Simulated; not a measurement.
Quick settings and what they miss: GaAg3 (P1, 4 atoms in the cell)

Self-consistent single point.

```xyz
4
Lattice="4.0813 0.0000 0.0000 0.0000 4.0813 0.0000 0.0000 0.0000 4.0813" Properties=species:S:1:pos:R:3 pbc="T T T"
Ga    -0.0468    -0.0415    -0.0869
Ag     2.1540     0.0234     2.0786
Ag    -0.0443     2.0386     2.0929
Ag     2.0184     2.0608    -0.0034
```

Method of the run: LDA (PW92), PAW files made with PBE (plane waves).

Base settings: basis.ecutwfc = 420 eV; kpoints.mp_grid.grid = 8 8 8; hamiltonian.xc = lda; hamiltonian.pseudopotentials = {kind: paw} (the program's default PAW files); scf.occupations.method = fermi_dirac; scf.occupations.width = 0.1 eV.

Tight run (finer mesh or higher cutoff; not a proven limit): basis.ecutwfc: 420 eV → 590 eV; kpoints.mp_grid.grid: 8 8 8 → 11 11 11; scf.convergence.dr2_threshold: default (1e-07 eV) → 1e-09 eV. It gave Fermi level (on the code's own zero) 15.55 eV; pressure -6.51 GPa; largest force (vector length) 0.599 eV/Å.

Quick runs, as changes from the base:
- A: the base itself
- B: basis.ecutwfc: 420 eV → 210 eV; kpoints.mp_grid.grid: 8 8 8 → 4 4 4; hamiltonian.xc: lda → pbesol; kpoints.mp_grid.shift: default → 0.5 0.5 0.5; scf.convergence.dr2_threshold: default (1e-07 eV) → 0.0001 eV [PBEsol]
- C: basis.ecutwfc: 420 eV → 250 eV; kpoints.mp_grid.grid: 8 8 8 → 6 6 6; scf.occupations.method: fermi_dirac → gaussian; scf.occupations.width: 0.1 eV → 0.5 eV; kpoints.mp_grid.shift: default → 0.5 0.5 0.5
- D: basis.ecutwfc: 420 eV → 295 eV; kpoints.mp_grid.shift: default → 0.5 0.5 0.5
- E: basis.ecutwfc: 420 eV → 250 eV; kpoints.mp_grid.grid: 8 8 8 → 1 1 1; scf.occupations.method: fermi_dirac → cold; scf.occupations.width: 0.1 eV → 0.136 eV
- F: basis.ecutwfc: 420 eV → 250 eV; kpoints.mp_grid.grid: 8 8 8 → 3 3 3

Energies are extrapolated to zero smearing width, which holds to low order in the width alone.

Dashes: energy of B, another energy zero.

† marks runs with another functional, U, potentials or spin treatment: their distance from the tight run is not a convergence error alone.

The count of work is k-points × plane waves × bands × iterations; it is no time. 

Pressures in the table are the program's without its Pulay estimate, at a fixed set of plane waves; the tight run's value above holds the estimate.

The starting cell comes from a database of computed structures (which also holds hypothetical and non-ambient phases and stackings), without a prior relaxation at this level. Its atoms were displaced at random from the sites of space group no. 221. In the base run, with a pressure of about -6 GPa the cell is away from its equilibrium volume at this level.

| run | energy less tight (meV/atom) | pressure less tight (GPa) | largest miss in a force vector (eV/Å) | count of work / tight |
|---|---|---|---|---|
| A | 3.5 | 0.13 | 0.010 | 0.18 |
| B† | – | -261.91 | 0.660 | 0.0054 |
| C | 1046.6 | -69.91 | 0.126 | 0.032 |
| D | 106.2 | -11.29 | 0.037 | 0.091 |
| E | 2817.8 | -55.23 | 0.801 | 0.00039 |
| F | 885.6 | -67.83 | 0.080 | 0.0036 |

Among the runs at the tight run's level, the energy misses run from 3.5 to 2817.8 meV/atom.

Keys are those of the program.
